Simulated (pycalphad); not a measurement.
CALPHAD calculation (pycalphad, COST 507 light-alloy database (1999)), 1 atm. The database dates from 1999; later assessments differ in places, in temperatures and in the compounds included. Diffusion is slow at the low end, where real alloys seldom reach equilibrium.

Molar enthalpy of Zn-1.68Al (at.%) in equilibrium (SER reference):

| T (K) | H (kJ/mol) | phases |
|---|---|---|
| 850 | 23.28 | liquid |
| 810 | 22.02 | liquid |
| 770 | 20.77 | liquid |
| 730 | 19.52 | liquid |
| 710 | 18.89 | liquid |
| 690 | 18.26 | liquid |
| 670 | 10.53 | hcp (Zn) |
| 650 | 9.95 | hcp (Zn) |
| 610 | 8.79 | hcp (Zn) |
| 570 | 7.66 | hcp (Zn) |
| 530 | 6.45 | hcp (Zn) + fcc |
| 490 | 5.24 | hcp (Zn) + fcc |
| 450 | 4.08 | hcp (Zn) + fcc |
| 410 | 2.96 | hcp (Zn) + fcc |
| 370 | 1.88 | hcp (Zn) + fcc |
| 330 | 0.82 | hcp (Zn) + fcc |

Cooling from 690 K to 670 K, across the freezing range, releases 7.7 kJ/mol, or 119 J/g. The slope is 31 J/(mol K) in the liquid and 29 J/(mol K) just below the solidus, where it includes any heat of precipitation. Liquidus 687 K, solidus 672 K. Changes were sought between steps of 20 K, so a narrower field can be missed.
